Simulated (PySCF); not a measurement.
Gas-phase reaction: 3 Si + 2 C3H6 (cyclic) ⇌ 3 H3SiCCH

Method: PySCF energies plus ideal-gas RRHO corrections (1 bar). † marks an energy on the PBE0/def2-TZVP geometry and frequencies; other levels use their own. Open shells (unrestricted): Si (multiplicity 3); the rest are closed-shell singlets. Spin-orbit splitting is ignored; it lowers the true energy and changes the entropy of Si.

PBE/def2-TZVP† gives ΔH°(298 K) = -691 kJ.

Q: What do ωB97X-V/def2-TZVP†, BLYP/def2-TZVP†, PBE/def2-SVP give?

A: ωB97X-V/def2-TZVP†: -743 kJ; BLYP/def2-TZVP†: -772 kJ; PBE/def2-SVP: -638 kJ. For scale, ΔH°(298 K) is -691 kJ at this level, -748 kJ at ωB97M-V/def2-TZVP†, and runs from -863 to -432 kJ over the 20 levels computed.
